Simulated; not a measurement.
## How fast states decay through VCuO3

How good a tunnel barrier is VCuO3, and along which direction does it leak most?

Calculated with an electronic-structure code; PBE DFT, plane waves, PAW files, in the first sound run; inputs show where later runs differ.

**1. The starting structure**

The structure is triclinic, space group P1 (No. 1). The conventional cell has a = 3.222 Å, b = 5.010 Å, c = 5.533 Å, α = 68.88°, β = 74.67°, γ = 89.10°. V has 4 O at 1.68 to 1.87 Å nearest. Nearest to Cu lie 4 O at 1.87 to 2.13 Å. Nearest to O lie 1 V at 1.71 Å and 2 Cu at 2.06 to 2.13 Å. Nearest to O lie 1 V at 1.68 Å and 1 Cu at 1.87 Å. O has 2 V at 1.87 Å and 1 Cu at 1.96 Å nearest. Farther neighbours and most contacts between anions are not listed.

**2. Band edges**

The energy window and the wavevectors of the next steps follow from the band edges, so these are searched first, off the mesh as well.

input.yaml reads:

```yaml
crystal:
  lattice:
    - [3.222381, 0.0, 0.0]
    - [0.078402, 5.009641, 0.0]
    - [1.462863, 1.970802, 4.958362]
  atoms:
    - { symbol: V, position: [0.255392, 0.65544, 0.136666] }
    - { symbol: Cu, position: [0.62318, 0.04306, 0.441526] }
    - { symbol: O, position: [0.200427, 0.936878, 0.246103] }
    - { symbol: O, position: [0.406095, 0.788273, 0.797828] }
    - { symbol: O, position: [0.706306, 0.462049, 0.255777] }
kpoints:
  mp_grid: { grid: [7, 5, 5] }
  band_path: { path: [VBM, CBM], npoints: 30 }
scf:
  occupations: { method: fixed }
hamiltonian:
  xc: pbe
output:
  eigenvalues: true
```

Command:

```console
$ dft run input.yaml --threads 2 --pin off --max-ram 4096MiB --backend cpu --events-out ev --progress --plain --runs-dir out
```

Numbers of over 12 decimals in the logs are rounded to 6 here.

Log:

```text
Engine: dft, x86_64-unknown-linux-gnu
Pseudopotentials: kind: paw
Pseudopotential: V, paw, valence charge 13, recommended cutoff 420 eV (normal), V.paw
Pseudopotential: Cu, paw, valence charge 19, recommended cutoff 420 eV (normal), Cu.paw
Pseudopotential: O, paw, valence charge 6, recommended cutoff 420 eV (normal), O.paw
Functional definition: PBE
  parameter kappa = 0.804
  parameter beta = 0.066725
  exchange = pbe_x(kappa = kappa, mu = beta*pi^2/3)
  correlation = pbe_c(beta = beta)
Crystal: 5 atoms, lattice volume = 80.043 Å³
Basis set: ecut = 420 eV, 1573 PW (Γ)
Bands: 30, of which v1, the nominal top of the filled ones, is band 25 counted from 1 (24 counted from 0)
Symmetry: 1 space group operations
Space group: P1 (ITA 1), of the structure as read, at distance tolerance 4.3e-5 Å
k-points: 88 of 175 (time reversal used)
Non-local potential: V, projectors of the file, l = 0: 3, l = 1: 2, l = 2: 3, l = 3: 1
Non-local potential: Cu, projectors of the file, l = 0: 3, l = 1: 2, l = 2: 3, l = 3: 1
Non-local potential: O, projectors of the file, l = 0: 2, l = 1: 2, l = 2: 1
PAW form: soft (Blöchl's): semilocal exchange-correlation on the pseudo side does not see the compensation charge
PAW one-centre angular grid: V, 590 points (default); XC on 64 Gauss nodes
PAW one-centre angular grid: Cu, 590 points (default); XC on 64 Gauss nodes
PAW one-centre angular grid: O, 110 points (default); XC on 64 Gauss nodes
Initial density: superposition of atomic densities (neutral atoms: chi_scale 0, normalization atom), corrected by the library's trained network
Initial wavefunctions: pseudopotential atomic-orbital guess
Functional: x = pbe(κ = 0.804, μ = 0.219515), c = pbe(β = 0.066725)
SCF iter   1: F=—  HF=-11241.091791 eV  |F-HF|=—  |Δ(HF+E_count)|=         —  Δρ=5.17e-3  dr2=1.79e-2  ethr=1.77e-3  ⟨swp⟩=4.0  Hψ=9295  notcnv=0  defer=175
preconditioner: auto → Resta (q_TF=auto, 2.523 Å⁻¹)  ε∞=9.8  [insulator: Δε(μ)=0.800 eV  Ē_g=8.152 eV  n_scr=18 (ndim 8)  ℏωp=24.2 eV  f_vac=0.276  ε∞_Penn≈9.8]
SCF iter   2: F=—  HF=-11241.095376 eV  |F-HF|=—  |Δ(HF+E_count)|=   3.58e-3  Δρ=8.69e-3  dr2=6.35e-2  ethr=3.58e-5  ⟨swp⟩=2.0  Hψ=5120  notcnv=0  defer=264
SCF iter   3: F=—  HF=-11241.091283 eV  |F-HF|=—  |Δ(HF+E_count)|=   4.09e-3  Δρ=3.84e-3  dr2=1.10e-2  ethr=3.58e-5  ⟨swp⟩=2.0  Hψ=3843  notcnv=0  defer=264
SCF iter   4: F=—  HF=-11241.090714 eV  |F-HF|=—  |Δ(HF+E_count)|=   5.69e-4  Δρ=1.15e-3  dr2=8.81e-4  ethr=2.21e-5  ⟨swp⟩=2.0  Hψ=3168  notcnv=0  defer=264
SCF iter   5: F=—  HF=-11241.090649 eV  |F-HF|=—  |Δ(HF+E_count)|=   6.50e-5  Δρ=3.08e-4  dr2=7.82e-5  ethr=1.76e-6  ⟨swp⟩=2.0  Hψ=3899  notcnv=0  defer=264
SCF iter   6: F=—  HF=-11241.090685 eV  |F-HF|=—  |Δ(HF+E_count)|=   3.60e-5  Δρ=1.80e-4  dr2=3.16e-5  ethr=1.56e-7  ⟨swp⟩=2.2  Hψ=3647  notcnv=0  defer=100
SCF iter   7: F=—  HF=-11241.090695 eV  |F-HF|=—  |Δ(HF+E_count)|=   1.00e-5  Δρ=8.62e-5  dr2=8.35e-6  ethr=6.33e-8  ⟨swp⟩=2.0  Hψ=3757  notcnv=0  defer=109
SCF iter   8: F=—  HF=-11241.090698 eV  |F-HF|=—  |Δ(HF+E_count)|=   3.10e-6  Δρ=3.66e-5  dr2=1.78e-6  ethr=1.67e-8  ⟨swp⟩=2.1  Hψ=3587  notcnv=0  defer=121
SCF iter   9: F=—  HF=-11241.090699 eV  |F-HF|=—  |Δ(HF+E_count)|=   5.87e-7  Δρ=2.13e-5  dr2=3.74e-7  ethr=3.55e-9  ⟨swp⟩=2.0  Hψ=3664  notcnv=0  defer=122
SCF iter  10: F=—  HF=-11241.090699 eV  |F-HF|=—  |Δ(HF+E_count)|=   4.56e-8  Δρ=1.16e-5  dr2=1.34e-7  ethr=2.00e-10  ⟨swp⟩=8.2  Hψ=7738  notcnv=0
SCF iter  11: F=—  HF=-11241.090699 eV  |F-HF|=—  |Δ(HF+E_count)|=   2.98e-8  Δρ=1.22e-5  dr2=1.24e-7  ethr=2.00e-10  ⟨swp⟩=2.2  Hψ=5445  notcnv=0
SCF iter  12: F=—  HF=-11241.090699 eV  |F-HF|=—  |Δ(HF+E_count)|=   4.69e-8  Δρ=2.81e-5  dr2=6.48e-7  ethr=2.47e-10  ⟨swp⟩=2.0  Hψ=3715  notcnv=0  recentre
SCF iter  13: F=-11241.090699 eV  HF=-11241.090699 eV  |F-HF|=1.20e-9  |Δ(HF+E_count)|=   4.69e-8  Δρ=1.97e-6  dr2=3.90e-9  ethr=2.00e-10  ⟨swp⟩=1.5  Hψ=7229  notcnv=0
SCF 1 converged in 13 iterations: F = -11241.090699 eV  dr2 = 3.90e-9
  greatest PAW one-centre occupation: 1.000 electrons in one spin orbital (limit 2), on the Cu atom at site 1 (counted from 0), in its partial waves of l = 0
NSCF: frozen V_eff on 112 k-points
NSCF: frozen V_eff on 112 k-points
[...]
SCF converged after 13 iterations
Free energy (F): -11241.090699 eV
Harris-Foulkes:  -11241.090699 eV  (|F-HF|=1.20e-9)
Internal energy: -11241.090699 eV  (E = F + TS)
E sigma→0 (E₀):  -11241.090699 eV
Fermi energy:    4.982177 eV
--- Per-component energies (eV) ---
  E_band       = -944.927886
  E_kinetic    = 1153.763753
  E_local      = -9560.526730  (includes V_loc(G=0)·N_el)
  E_nonlocal   = 495.192634
  E_hartree    = 4144.703658
  E_xc         = -436.448269
  E_vxc        = -556.579981  (∫ρ·V_xc dr)
  E_paw        = -3254.658895  (= ΣΔE_a)
  E_vpaw       = -766.187888  (= ΣTr[D̂ρ^β])
  E_aug_tail   = 0.007767  (compensation charges beyond the density's cutoff)
  E_ewald      = -3783.124617
  E_smearing   = -0.000000  (= −TS)
  E_closure    = 0.000000  (closes the sum)
  Σ components = -11241.090699   (vs F -11241.090699, Δ=0.00e0)
--- Band table (eV; the first three rows and the last of 88) ---
  k-point 0: bands = [... 21 lower, 4.0929, 4.3191, 4.3702, 4.7748, 6.5181, 6.7338, 7.8909, 8.5040, ... 1 higher]
  k-point 1: bands = [... 21 lower, 4.0651, 4.3945, 4.4855, 4.6519, 6.6327, 6.8210, 7.8264, 8.5519, ... 1 higher]
  k-point 2: bands = [... 21 lower, 3.9946, 4.4233, 4.4929, 4.8024, 6.7817, 6.9204, 7.6508, 8.5210, ... 1 higher]
  k-point 87: bands = [... 21 lower, 4.0691, 4.2778, 4.6776, 4.7231, 6.0326, 6.4068, 7.2018, 7.9044, ... 1 higher]
```

Run time: 58 s. Hardware: 2 threads of Intel Xeon 6975P-C (Granite Rapids), shared host; peak memory 0.47 GiB.

Numbers from this step:

- free energy: -11241.0907 eV
- Fermi energy: 4.982 eV
- gap on the k-mesh: 0.8283 eV
- gap on path: 0.7724 eV, by band count; negative where bands overlap
- direct gap on path: 1.018 eV
- edge places on path: 0, 0.6948 1/A along the path

Electronic bands along the path, in eV, zero at the Fermi level (highest filled level under fixed occupations); # counts the bands kept:

| point | #11 | #12 | #13 | #14 | #15 | #16 | #17 | #18 |
| --- | --- | --- | --- | --- | --- | --- | --- | --- |
| VBM | -0.87 | -0.49 | -0.28 | 0.04 | 1.10 | 1.76 | 2.16 | 2.99 |
| halfway | -0.88 | -0.62 | -0.41 | -0.15 | 0.93 | 1.68 | 2.04 | 3.15 |
| CBM | -0.93 | -0.67 | -0.46 | -0.37 | 0.81 | 1.52 | 2.13 | 2.97 |

The searched edges give 0.772 eV, under the 0.828 eV of the mesh, which misses an edge.

**3. Complex bands, plane (001), k-mesh 7×5×5**

This step: PBE DFT, plane waves, PAW files; complex bands by layer matching along the plane's normal.

The same crystal is laid in a cell whose first two vectors span the (001) plane (indices of the standard conventional cell, whose axes can be ordered otherwise than in the bulk input). At fixed energy and wavevector in the plane the solver finds all kz, real and complex. A few wavevectors are listed, (0, 0), (-0.4557, 0.0026) and (-0.3125, 0.4792) in units of the plane's reciprocal vectors; the slowest state needn't be among them.

input.yaml reads:

```yaml
crystal:
  lattice:
    - [3.222381, 0.0, 0.0]
    - [0.078402, 5.009641, 0.0]
    - [-1.462863, -1.970802, 4.958362]
  atoms:
    - { symbol: V, position: [0.744608, 0.34456, 0.136666] }
    - { symbol: Cu, position: [0.37682, 0.95694, 0.441526] }
    - { symbol: O, position: [0.799573, 0.063122, 0.246103] }
    - { symbol: O, position: [0.593905, 0.211727, 0.797828] }
    - { symbol: O, position: [0.293694, 0.537951, 0.255777] }
kpoints:
  mp_grid: { grid: [7, 5, 5] }
scf:
  occupations: { method: fixed }
hamiltonian:
  xc: pbe
output:
  eigenvalues: true
  transmission:
    leads: [[0, 0]]
    kpoints: [[0.0, 0.0], [-0.4557, 0.0026], [-0.3125, 0.4792]]
    e_range: [-1.0, 1.77]
    de: 0.07
```

Log:

```text
[...]
Crystal: 5 atoms, lattice volume = 80.043 Å³
Basis set: ecut = 420 eV, 1573 PW (Γ)
Bands: 30, of which v1, the nominal top of the filled ones, is band 25 counted from 1 (24 counted from 0)
Symmetry: 1 space group operations
[...]
k-points: 88 of 175 (time reversal used)
[...]
SCF iter   1: F=—  HF=-11241.091773 eV  |F-HF|=—  |Δ(HF+E_count)|=         —  Δρ=5.17e-3  dr2=1.79e-2  ethr=1.77e-3  ⟨swp⟩=4.0  Hψ=9295  notcnv=0  defer=176
[...]
SCF iter  13: F=-11241.090699 eV  HF=-11241.090699 eV  |F-HF|=1.14e-9  |Δ(HF+E_count)|=   4.53e-8  Δρ=2.04e-6  dr2=4.03e-9  ethr=2.00e-10  ⟨swp⟩=1.1  Hψ=6784  notcnv=0
SCF 1 converged in 13 iterations: F = -11241.090699 eV  dr2 = 4.03e-9
[...]
transmission: 7 of 21 steps passed
transmission: 14 of 21 steps passed
transmission: 21 of 21 steps passed
SCF converged after 13 iterations
Free energy (F): -11241.090699 eV
[...]
Internal energy: -11241.090699 eV  (E = F + TS)
E sigma→0 (E₀):  -11241.090699 eV
Fermi energy:    4.982176 eV
[...]
--- Band table (eV; the first three rows and the last of 88) ---
  k-point 0: bands = [... 21 lower, 4.0929, 4.3191, 4.3702, 4.7748, 6.5181, 6.7338, 7.8909, 8.5040, ... 1 higher]
  k-point 1: bands = [... 21 lower, 4.0651, 4.3945, 4.4855, 4.6519, 6.6327, 6.8210, 7.8264, 8.5519, ... 1 higher]
  k-point 2: bands = [... 21 lower, 3.9946, 4.4233, 4.4929, 4.8024, 6.7817, 6.9204, 7.6508, 8.5210, ... 1 higher]
  k-point 87: bands = [... 21 lower, 4.0932, 4.3359, 4.4881, 4.7247, 5.9050, 6.5778, 7.0064, 8.0656, ... 1 higher]
--- Transmission ---
  basis      : 143 plane waves across, 7 finite elements along
  points     : 3, as listed
  energies   : 40 from -1.000000 to 1.730000 eV about the Fermi level, 0.070000 eV apart; the leads are filled to 0.414141 eV, and channels, transmission and decay are at 0.400000 eV
  crystal 0  : O3V1Cu1, at the sites [0, 0], period 4.9584 Å: whole cells are its period
    offset         : up to 0.0000 Å between an atom of the period and one for which it stands
    channels       : 0.000000e0 a spin
    conductance    : none, the energies end too early or step too widely for 300 K: set another output.transmission.e_range or a lower de, or, where they end at an eighth of basis.ecutwfc, a higher one
    slowest decay  : 0.2930 /Å at (0.0000, 0.0000)
```

The job ended after 28 s (2 threads; peak memory 0.5 GiB; 54 s of CPU time).

Numbers from this step:

- level to which the leads are filled: 0.4141 eV from the Fermi level
- decay constant at the filling level, zone centre: 0.2930 Å⁻¹
- decay constant at the filling level, slowest listed point: 0.293 Å⁻¹

K parallel (0, 0); values up to 1.5 1/Å, a degenerate pair printed once or twice; energies at which all values exceed this have no row. The Im kz of the slowest decaying states by energy, zero at the highest filled level on the SCF mesh:

| energy (eV) | decay 1 (Å⁻¹) | decay 2 (Å⁻¹) | decay 3 (Å⁻¹) | decay 4 (Å⁻¹) |
| --- | --- | --- | --- | --- |
| -1.00 | 0.367 | 0.449 | 0.769 | 0.948 |
| -0.86 | 0.269 | 0.459 | 0.759 | 0.781 |
| -0.72 | 0.144 | 0.352 | 0.429 | 0.728 |
| -0.58 | 0.183 | 0.761 | 0.986 | 1.03 |
| -0.44 | 0.541 | 0.774 | 0.999 | 1.01 |
| -0.30 | 0.874 | 0.882 | 1.00 | 1.20 |
| -0.16 | 0.137 | 0.749 | 0.987 | 1.15 |
| -0.02 | 0.151 | 0.249 | 0.702 | 1.04 |
| 0.12 | 0.221 | 0.306 | 0.675 | 1.06 |
| 0.26 | 0.264 | 0.341 | 0.655 | 1.08 |
| 0.40 | 0.293 | 0.363 | 0.636 | 1.09 |
| 0.47 | 0.304 | 0.370 | 0.627 | 1.10 |
| 0.61 | 0.321 | 0.379 | 0.610 | 1.11 |
| 0.75 | 0.332 | 0.379 | 0.591 | 1.11 |
| 0.89 | 0.338 | 0.372 | 0.571 | 1.12 |
| 1.03 | 0.340 | 0.354 | 0.548 | 1.12 |
| 1.17 | 0.325 | 0.337 | 0.523 | 1.12 |
| 1.31 | 0.276 | 0.329 | 0.453 | 0.534 |
| 1.45 | 0.186 | 0.316 | 0.382 | 0.530 |
| 1.59 | 0.292 | 0.294 | 0.521 | 1.12 |
| 1.73 | 0.114 | 0.255 | 0.507 | 1.12 |

K parallel (-0.4557, 0.0026); values up to 1.5 1/Å, a degenerate pair printed once or twice; energies at which all values exceed this have no row. The Im kz of the slowest decaying states by energy, zero at the highest filled level on the SCF mesh:

| energy (eV) | decay 1 (Å⁻¹) | decay 2 (Å⁻¹) | decay 3 (Å⁻¹) | decay 4 (Å⁻¹) |
| --- | --- | --- | --- | --- |
| -1.00 | 0.316 | 0.437 | 0.616 | 0.924 |
| -0.86 | 0.203 | 0.208 | 0.750 | 1.03 |
| -0.79 | 0.107 | 0.146 | 0.244 | 0.689 |
| -0.65 | 0.0518 | 0.196 | 0.290 | 0.590 |
| -0.58 | 0.182 | 0.207 | 0.314 | 0.553 |
| -0.44 | 0.262 | 0.548 | 0.981 | 1.09 |
| -0.37 | 0.149 | 0.300 | 0.557 | 0.964 |
| -0.23 | 0.293 | 0.351 | 0.449 | 0.585 |
| -0.16 | 0.379 | 0.419 | 0.501 | 0.601 |
| -0.02 | 0.479 | 0.532 | 0.599 | 0.619 |
| 0.12 | 0.526 | 0.543 | 0.710 | 0.717 |
| 0.19 | 0.503 | 0.569 | 0.766 | 0.767 |
| 0.33 | 0.453 | 0.618 | 0.761 | 0.831 |
| 0.40 | 0.425 | 0.639 | 0.697 | 0.856 |
| 0.54 | 0.360 | 0.623 | 0.650 | 0.920 |
| 0.61 | 0.319 | 0.606 | 0.637 | 0.957 |
| 0.75 | 0.190 | 0.536 | 0.641 | 0.983 |
| 0.89 | 0.408 | 0.673 | 0.994 | 1.02 |
| 0.96 | 0.306 | 0.686 | 1.000 | 1.01 |
| 1.10 | 0.241 | 0.252 | 0.706 | 0.993 |
| 1.17 | 0.231 | 0.260 | 0.715 | 0.983 |
| 1.31 | 0.145 | 0.225 | 0.730 | 0.964 |
| 1.38 | 0.172 | 0.736 | 0.955 | 0.991 |
| 1.52 | 0.206 | 0.745 | 0.938 | 0.966 |
| 1.59 | 0.148 | 0.246 | 0.748 | 0.931 |
| 1.73 | 0.214 | 0.284 | 0.749 | 0.916 |

K parallel (-0.3125, 0.4792); values up to 1.5 1/Å, a degenerate pair printed once or twice; energies at which all values exceed this have no row. Im kz of the slowest decaying states against energy, zero at the highest filled level on the SCF mesh:

| energy (eV) | decay 1 (Å⁻¹) | decay 2 (Å⁻¹) | decay 3 (Å⁻¹) | decay 4 (Å⁻¹) |
| --- | --- | --- | --- | --- |
| -1.00 | 0.0619 | 0.389 | 0.445 | 0.876 |
| -0.86 | 0.168 | 0.413 | 0.911 | 0.964 |
| -0.72 | 0.217 | 0.282 | 0.337 | 0.863 |
| -0.58 | 0.307 | 0.329 | 0.801 | 1.06 |
| -0.44 | 0.437 | 0.705 | 1.07 | 1.08 |
| -0.30 | 0.184 | 0.612 | 0.732 | 1.07 |
| -0.16 | 0.128 | 0.660 | 0.781 | 1.06 |
| -0.02 | 0.161 | 0.687 | 0.813 | 1.05 |
| 0.12 | 0.205 | 0.239 | 0.707 | 0.831 |
| 0.26 | 0.294 | 0.317 | 0.723 | 0.838 |
| 0.40 | 0.341 | 0.361 | 0.740 | 0.838 |
| 0.47 | 0.356 | 0.376 | 0.748 | 0.835 |
| 0.61 | 0.373 | 0.395 | 0.761 | 0.825 |
| 0.75 | 0.373 | 0.403 | 0.749 | 0.811 |
| 0.89 | 0.352 | 0.397 | 0.688 | 0.819 |
| 1.03 | 0.272 | 0.371 | 0.526 | 0.891 |
| 1.17 | 0.212 | 0.367 | 0.368 | 0.894 |
| 1.31 | 0.363 | 0.386 | 0.412 | 0.896 |
| 1.45 | 0.362 | 0.367 | 0.433 | 0.896 |
| 1.59 | 0.296 | 0.317 | 0.441 | 0.896 |
| 1.73 | 0.187 | 0.439 | 0.895 | 0.970 |

At the listed wavevectors the last open channel is at -0.02 eV and the next at +0.82 eV on the grid. At +0.40 eV, the grid energy nearest the filling level (the middle of the gap on the SCF mesh), the slowest state at the listed wavevectors decays with κ = 0.293 Å⁻¹, its amplitude falling by e over 3.4 Å. Through 1 nm of this crystal that state's transmission falls by exp(−2 × 0.293 Å⁻¹ × 10 Å) = 0.0029.

**4. Decay over the two-dimensional zone**

The listed points could miss the slowest state, so one energy near mid-gap is solved on a mesh of 16×12.

input.yaml, as its differences from that of step 3:

```diff
@@ -19,6 +19,2 @@
   eigenvalues: true
-  transmission:
-    leads: [[0, 0]]
-    kpoints: [[0.0, 0.0], [-0.4557, 0.0026], [-0.3125, 0.4792]]
-    e_range: [-1.0, 1.77]
-    de: 0.07
+  transmission: { leads: [[0, 0]], kmesh: [16, 12], e_range: [0.39, 0.4], de: 0.05 }
```

Log:

```text
[...]
Crystal: 5 atoms, lattice volume = 80.043 Å³
Basis set: ecut = 420 eV, 1573 PW (Γ)
Bands: 30, of which v1, the nominal top of the filled ones, is band 25 counted from 1 (24 counted from 0)
Symmetry: 1 space group operations
[...]
k-points: 88 of 175 (time reversal used)
[...]
SCF iter   1: F=—  HF=-11241.091773 eV  |F-HF|=—  |Δ(HF+E_count)|=         —  Δρ=5.17e-3  dr2=1.79e-2  ethr=1.77e-3  ⟨swp⟩=4.0  Hψ=9295  notcnv=0  defer=176
[...]
SCF iter  13: F=-11241.090699 eV  HF=-11241.090699 eV  |F-HF|=1.14e-9  |Δ(HF+E_count)|=   4.53e-8  Δρ=2.04e-6  dr2=4.03e-9  ethr=2.00e-10  ⟨swp⟩=1.1  Hψ=6784  notcnv=0
SCF 1 converged in 13 iterations: F = -11241.090699 eV  dr2 = 4.03e-9
[...]
transmission: 84 of 686 steps passed
transmission: 140 of 686 steps passed
[...]
transmission: 686 of 686 steps passed
SCF converged after 13 iterations
Free energy (F): -11241.090699 eV
[...]
Internal energy: -11241.090699 eV  (E = F + TS)
E sigma→0 (E₀):  -11241.090699 eV
Fermi energy:    4.982176 eV
[...]
--- Band table (eV; the first three rows and the last of 88) ---
  k-point 0: bands = [... 21 lower, 4.0929, 4.3191, 4.3702, 4.7748, 6.5181, 6.7338, 7.8909, 8.5040, ... 1 higher]
  k-point 1: bands = [... 21 lower, 4.0651, 4.3945, 4.4855, 4.6519, 6.6327, 6.8210, 7.8264, 8.5519, ... 1 higher]
  k-point 2: bands = [... 21 lower, 3.9946, 4.4233, 4.4929, 4.8024, 6.7817, 6.9204, 7.6508, 8.5210, ... 1 higher]
  k-point 87: bands = [... 21 lower, 4.0932, 4.3359, 4.4881, 4.7247, 5.9050, 6.5778, 7.0064, 8.0656, ... 1 higher]
--- Transmission ---
  basis      : 143 plane waves across, 7 finite elements along
  points     : 98, standing for a mesh of 16 x 12
  energies   : 1 from 0.390000 to 0.390000 eV about the Fermi level; the leads are filled to 0.414141 eV, and channels, transmission and decay are at 0.390000 eV
  crystal 0  : O3V1Cu1, at the sites [0, 0], period 4.9584 Å: whole cells are its period
[...]
channels       : 0.000000e0 a spin
    conductance    : none, crystal 0 has no channel at the energies, or these end too early or step too widely for 300 K: set another output.transmission.e_range or a lower de, or, where they end at an eighth of basis.ecutwfc, a higher one
    slowest decay  : 0.2913 /Å at (0.0000, 0.0000)
```

Wall time 52 s (2 threads); peak memory 0.56 GiB.

This step gave:

| Property | Result |
| --- | --- |
| least decay constant on the mesh | 0.2913 Å⁻¹ |

Slowest decay constant (1/Å; 0 where a channel is open) over k1 and k2. At 0.3900 eV from the Fermi level.

Ten even steps from '_' (0.291) to '@' (0.540):
```
++--....::................::--++
**::..::::....__________..::--++
**--::--::..____________..----++
##--::--..______________..--==++
@@==----..______________..--++++
@@====--..______________..--====
@@++++--..______________..----==
##++==--..______________..--::--
**++----..____________..::--::--
**++--::..__________....::::..::
++++--::................::....--
====::......::::::::::......::==
```
Columns: k1 (b1) from -0.5 to 0.438; rows upwards: k2 (b2) from -0.5 to 0.417.

The least value on the mesh is 0.291 Å⁻¹ at +0.39 eV. At that energy the listed points give about 0.291 Å⁻¹ by interpolation, so the mesh holds no clearly slower state.

(Part 1 of 3 ends here.)

[Logs are printed without paths, hosts, clocks, repeated set-up lines and the standing remarks that a program may print on its own settings, such as how far it seeks lower states.]

[Hosts, paths, dates, database ids (printed as entryN), source tags and the programs' standing remarks are cut or masked in the printed files.]
